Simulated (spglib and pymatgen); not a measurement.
NiH4(NO4)2: monoclinic, a = 5.9127 Å, b = 6.2540 Å, c = 8.5592 Å, α = 90.00°, β = 90.93°, γ = 90.00°.

Problem. Compute d for (-1 2 2) and (3 -1 0) and their interplanar angle.

Solution. d(-1 2 2) = 2.330 Å, d(3 -1 0) = 1.880 Å, angle between normals 126.3°; both lie in the zone [2 6 -5].

Problem. Give the spacings of the planes (-2 3 2) and (201) and the angle between them.

Solution. d(-2 3 2) = 1.588 Å, d(201) = 2.780 Å, angle between normals 112.4°; both lie in the zone [1 2 -2].

Problem. Give the spacings of the planes (322) and (3 2 -1) and the angle between them.

Solution. d(322) = 1.546 Å, d(3 2 -1) = 1.641 Å, angle between normals 32.2°; both lie in the zone [-2 3 0].

Coordinates from mp-1193552 of the Materials Project (computed, not measured). By spglib and pymatgen, symprec 0.01 Å.
